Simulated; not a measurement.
# BaZrS$_{3}$ structure problem

BaZrS3: cubic, a = 4.9768 Å, b = 4.9768 Å, c = 4.9768 Å, α = 90.00°, β = 90.00°, γ = 90.00°.

**Question.** Give the spacings of the planes (1 -1 2) and (321) and the angle between them.

**Answer.** d(1 -1 2) = 2.032 Å, d(321) = 1.330 Å, angle between normals 70.9°; both lie in the zone [-1 1 1].

**Question.** Give the spacings of the planes (133) and (-1 1 3) and the angle between them.

**Answer.** d(133) = 1.142 Å, d(-1 1 3) = 1.501 Å, angle between normals 40.5°; both lie in the zone [3 -3 2].

**Question.** Give the spacings of the planes (-1 3 1) and (3 -2 3) and the angle between them.

**Answer.** d(-1 3 1) = 1.501 Å, d(3 -2 3) = 1.061 Å, angle between normals 112.7°; both lie in the zone [11 6 -7].

Cell and atoms are relaxed ones (PBEsol, not spin-polarised, no dispersion term). The cell is a decorated prototype, which may or may not be a known phase. Worked out with spglib and pymatgen to 0.01 Å.
